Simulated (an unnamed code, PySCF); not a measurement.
Bond stretch in AsH, triplet.

Levels of theory: UKS-B3LYP/6-31G* = unrestricted B3LYP/6-31G*, spherical d run with PySCF; NEVPT4(SD) = FIC NEVPT4(SD) on CASSCF(6,5)/cc-pVTZ, cores with 3d frozen in the unnamed code; ROCCSDT(Q) = unnamed code with CCSDT(Q)/B on ROHF/cc-pVTZ, cores with 3d frozen.

Total energies in hartree (comparable only within one method and basis):

```
R / Å  UKS-B3LYP/6-31G*   NEVPT4(SD)   ROCCSDT(Q)
-----  ----------------  -----------  -----------
1.08        -2236.02245  -2234.78080  -2234.78314
1.16        -2236.08360  -2234.84123  -2234.84358
1.25        -2236.12750  -2234.88411  -2234.88651
1.30        -2236.14359  -2234.89959  -2234.90204
1.36        -2236.15700  -2234.91233  -2234.91482
1.41        -2236.16428  -2234.91910  -2234.92161
1.46        -2236.16874  -2234.92311  -2234.92563
1.52        -2236.17114  -2234.92506  -2234.92758
1.56        -2236.17130  -2234.92498  -2234.92749
1.62        -2236.16987  -2234.92325  -2234.92576
1.69        -2236.16624  -2234.91941  -2234.92188
1.79        -2236.15855  -2234.91164  -2234.91407
1.89        -2236.14905  -2234.90238  -2234.90473
2.02        -2236.13545  -2234.88954  -2234.89180
2.18        -2236.11851  -2234.87420  -2234.87633
2.42        -2236.09656  -2234.85478  -2234.85671
2.65        -2236.08233  -2234.84161            —
2.93        -2236.07235  -2234.83230            —
3.27        -2236.06648  -2234.82731            —
3.72        -2236.06340  -2234.82511            —
4.33        -2236.06208  -2234.82439            —
5.08        -2236.06168  -2234.82423            —
```

Dashes: no converged value, or the column stops at the first point that the program doubted or that broke a chosen test of continuity, which isn't proof of a fault.

The unrestricted determinant behind UKS-B3LYP/6-31G* is spin-contaminated at 2.42 to 5.08 Å (<S²> up to 3.0, against 2.00 for a pure triplet). The T1 diagnostic of CCSD on the restricted reference of ROCCSDT(Q) exceeds 0.045 at 2.42 to 2.93 Å.
